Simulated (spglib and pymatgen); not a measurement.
Space group I4/mmm (No. 139); a = b = 3.9179 Å, c = 9.9728 Å, α = β = γ = 90.00°

```tsv
atom	site	symmetry	x	y	z
Nd	2a	4/mmm	0.0000	0.0000	0.0000
Co	4d	-4m2	0.0000	0.5000	0.2500
Si	4e	4mm	0.0000	0.0000	0.3651
```

**Question.** Expand the sites to the full conventional cell.

**Answer.** 10 atoms, in fractional coordinates:

```json
[
 {"atom": "Nd", "x": "0.0000", "y": "0.0000", "z": "0.0000"},
 {"atom": "Nd", "x": "0.5000", "y": "0.5000", "z": "0.5000"},
 {"atom": "Co", "x": "0.0000", "y": "0.5000", "z": "0.2500"},
 {"atom": "Co", "x": "0.0000", "y": "0.5000", "z": "0.7500"},
 {"atom": "Co", "x": "0.5000", "y": "0.0000", "z": "0.2500"},
 {"atom": "Co", "x": "0.5000", "y": "0.0000", "z": "0.7500"},
 {"atom": "Si", "x": "0.0000", "y": "0.0000", "z": "0.3651"},
 {"atom": "Si", "x": "0.0000", "y": "0.0000", "z": "0.6349"},
 {"atom": "Si", "x": "0.5000", "y": "0.5000", "z": "0.1349"},
 {"atom": "Si", "x": "0.5000", "y": "0.5000", "z": "0.8651"}
]
```

Structure: Materials Project mp-4228, relaxed with DFT. Analysis: spglib and pymatgen, 0.01 Å.
